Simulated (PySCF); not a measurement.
Gas-phase reaction: 2 WF₅OH + 4 O = 2 WO₃ + H₂ + 5 F₂

Computed with PySCF (xtb for GFN2) and rigid-rotor harmonic-oscillator thermochemistry at 1 bar. † marks an energy on the PBE0/def2-TZVP geometry and frequencies; other levels use their own. Open shells (unrestricted): O (multiplicity 3); the rest are closed-shell singlets. GFN2 has no spin-polarisation term. Spin-orbit splitting is ignored; it lowers the true energy and changes the entropy of O. W: scalar-relativistic def2 core potential, no spin-orbit coupling. WF₅OH: computed as isolated molecules; such fragments, hydroxides, amides, oligomers or adducts are transient or little studied in the gas. Warning, point group unlike the PBE0 one: WF₅OH (GFN2-xTB).

ωB97M-V/def2-TZVP† gives ΔH°(298 K) = 1877 kJ.

What do GFN2-xTB, BLYP/def2-TZVP†, PBE0/def2-QZVP† give?

GFN2-xTB: 1446 kJ; BLYP/def2-TZVP†: 1538 kJ; PBE0/def2-QZVP†: 1871 kJ. For scale, ΔH°(298 K) is 1877 kJ at this level, 1875 kJ at ωB97X-V/def2-TZVP†, and runs from 1446 to 3018 kJ over the 17 levels computed.
